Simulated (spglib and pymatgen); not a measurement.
```cif
data_Ca4Fe2O12W2
_chemical_formula_sum 'Ca4 Fe2 W2 O12'
_space_group_name_H-M_alt 'P21/c'
_space_group_IT_number 14
_space_group_name_Hall '-P 2ybc'
_cell_length_a 5.50654
_cell_length_b 5.65190
_cell_length_c 9.63557
_cell_angle_alpha 90.000
_cell_angle_beta 124.714
_cell_angle_gamma 90.000
loop_
_atom_site_label
_atom_site_type_symbol
_atom_site_symmetry_multiplicity
_atom_site_Wyckoff_symbol
_atom_site_fract_x
_atom_site_fract_y
_atom_site_fract_z
_atom_site_occupancy
Ca1 Ca 4 e 0.24094 0.94375 0.25332 1
Fe1 Fe 2 b 0.50000 0.50000 0.50000 1
W1 W 2 c 0.00000 0.00000 0.50000 1
O1 O 4 e 0.87371 0.21531 0.05686 1
O2 O 4 e 0.23954 0.19256 0.45052 1
O3 O 4 e 0.66526 0.03442 0.26492 1
```

Question: Compute the powder pattern for neutron radiation (λ = 1.5401 Å).

Answer: Simulated powder pattern, neutron, λ = 1.5401 Å (kinematic, ideal powder, no thermal factors, coherent scattering alone; the 30 strongest lines at most, above 1 %, up to 2θ = 90°):

```
2θ (°)  I/Imax (%)       hkl
------  ----------  --------
22.42           17     (002)
22.52           39  (-1 1 1)
31.96           18     (111)
32.02           21  (-1 1 3)
36.25           23  (-2 1 2)
37.48           28     (120)
37.71           15     (102)
37.78           42  (-1 0 4)
38.02           34  (-2 1 1)
39.12           28     (022)
45.77           52     (004)
45.97          100  (-2 2 2)
50.01           16     (122)
51.19           27  (-1 3 1)
51.55           16     (113)
51.76           22  (-2 2 4)
52.58           17  (-1 3 2)
56.57           15  (-1 3 3)
56.70           33     (024)
57.17           20     (202)
57.59           33  (-3 1 1)
57.69           50  (-3 1 5)
66.05           19     (040)
66.82           28     (222)
66.95           28  (-2 2 6)
68.48           22  (-1 4 1)
70.10           18     (124)
70.18           17  (-1 2 6)
84.06           16     (044)
89.20           16     (150)
```

Structure: Materials Project mp-1275487, relaxed with DFT. Analysis: spglib and pymatgen, 0.01 Å.
